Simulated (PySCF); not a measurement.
Gas-phase reaction: 2 AlH3 + 2 N + 3 H2 ⇌ 2 AlH3.NH3

Method: PySCF energies plus ideal-gas RRHO corrections (1 bar). † marks an energy on the PBE0/def2-TZVP geometry and frequencies. Open shells (unrestricted): N (multiplicity 4); the rest are closed-shell singlets. Adducts (AlH3.NH3) have no counterpoise correction, and HF, PBE, BLYP, B3LYP and PBE0 lack dispersion. AlH3, AlH3.NH3: computed as isolated molecules; such fragments, hydroxides, amides, oligomers or adducts are transient or little studied in the gas.

M06-2X/def2-TZVP† gives ΔH°(298 K) = -1262 kJ.

### Question
What do BLYP/def2-TZVP†, LDA/def2-TZVP†, PBE0/def2-SVP† give?

### Answer
BLYP/def2-TZVP†: -1237 kJ; LDA/def2-TZVP†: -1582 kJ; PBE0/def2-SVP†: -1327 kJ. For scale, ΔH°(298 K) is -1262 kJ at this level, -1279 kJ at ωB97M-V/def2-TZVP†, and runs from -1959 to -702 kJ over the 20 levels computed.
